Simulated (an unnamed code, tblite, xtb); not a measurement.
Potential energy curve for SeH (cation, charge +1), lowest singlet found (which spin is the ground state isn't settled by this scan). Each curve is given relative to its own lowest point between 1.27 and 1.81 Å, where full CI is lowest.

```csv
R / Å,A,B,C
1.08,3.584,2.972,3.558
1.17,1.826,1.298,1.585
1.27,0.715,0.418,0.527
1.32,0.391,0.199,0.257
1.38,0.147,0.055,0.075
1.44,0.028,0.000,0.002
1.49,0.000,0.001,0.000
1.53,0.015,0.023,0.027
1.58,0.070,0.072,0.089
1.62,0.138,0.123,0.157
1.71,0.345,0.265,0.357
1.81,0.631,0.453,0.635
1.92,0.977,0.681,0.974
2.05,1.389,0.966,1.374
2.20,1.839,1.299,1.800
2.44,2.452,1.793,2.387
2.68,2.913,2.203,2.852
2.99,3.296,2.589,3.275
3.34,3.516,2.846,3.554
3.79,3.624,—,—
4.36,3.661,—,—
```

Energies in eV.

### Question
Assign the columns to these levels of theory: xtb with GFN1-xTB; GFN2-xTB, 300 K electronic temperature in tblite; FIC NEVPT4(SD) on CASSCF(6,5)/cc-pVTZ, cores with 3d frozen (unnamed code).

### Answer
A is NEVPT4(SD); B is GFN2-xTB; C is GFN1-xTB.

A dash means that the run gave no value there, or that the column was ended at a point which the program doubted or which failed a test of continuity chosen for this set; such a test can also cut sound points.

The scan ran from 1.08 to 5.12 Å; beyond the distances shown full CI changes its symmetry label.
